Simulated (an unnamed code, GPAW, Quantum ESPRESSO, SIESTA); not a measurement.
**Code comparison for YC₂ (P1, 3 atoms in the cell)**

Self-consistent single point.

```yaml
crystal:
  lattice:
    - [-1.83685, 1.83685, 3.09306]
    - [1.83685, -1.83685, 3.09306]
    - [1.83685, 1.83685, -3.09306]
  atoms:
    - { symbol: Y, position: [0.98927, 0.00852, 0.00497] }
    - { symbol: C, position: [0.61680, 0.59278, 0.99330] }
    - { symbol: C, position: [0.39393, 0.39870, 0.00174] }
```

Shared settings, as the unnamed code writes them: kpoints.mp_grid.grid = 7 7 9; scf.occupations.method = fermi_dirac; scf.occupations.width = 0.1 eV. Potentials and cutoffs stand in the table.

```json
[
 {"code": "Quantum ESPRESSO", "model": "LDA (PZ), GBRV 1.5 ultrasoft (LDA) pseudopotentials", "pressure (GPa)": "-8.11", "largest force (eV/Å)": "1.623", "cutoff": "40 Ry"},
 {"code": "SIESTA", "model": "LDA PW92, numerical atomic orbitals DZP, PseudoDojo LDA standard norm-conserving potentials (rewritten from UPF to PSML)", "pressure (GPa)": "-5.92", "largest force (eV/Å)": "0.652", "cutoff": "grid 350 Ry"},
 {"code": "GPAW", "model": "LDA (Perdew-Wang 92), GPAW PAW datasets LDA (gpaw-data 1.0.1)", "pressure (GPa)": "–", "largest force (eV/Å)": "1.647", "cutoff": "900 eV"},
 {"code": "unnamed code", "model": "LDA (PW92), PAW files made with PBE", "pressure (GPa)": "-8.25", "largest force (eV/Å)": "1.717", "cutoff": "default"}
]
```

Size of the force on each atom (eV/Å): Sizes of forces hide their directions.

```csv
code,Y1,C2,C3
Quantum ESPRESSO,0.627,1.623,1.154
SIESTA,0.652,0.594,0.277
GPAW,0.615,1.647,1.187
unnamed code,0.624,1.717,1.254
```

A dash marks a value that a program does not give, or that is left out as unsure.

The spread over the programs that give each value: pressure within 2.33 GPa; largest force within 1.065 eV/Å.

SIESTA uses small atom-centred bases, whose incompleteness enters pressures, forces and empty levels differently from a plane-wave cutoff. The unnamed code's pressure is given at a fixed set of plane waves, as the other plane-wave codes print theirs; with its correction for the finite basis it is -8.06 GPa. The pressure of GPAW is left out: its cutoff lies under the one at which its stress was checked. The same LDA comes in different parametrisations, which differ slightly. In the pressure, SIESTA (by 2.26) lies more than 1 GPa from the median of the plane-wave programs. In the force vectors, SIESTA (by 1.456) lies more than 0.08 eV/Å from the median of the plane-wave programs.

The starting cell comes from a database of computed structures (which also holds hypothetical and non-ambient phases and stackings), without a prior relaxation at this level. Its atoms were displaced at random from the sites of space group no. 139.

Keys are those of the unnamed code.
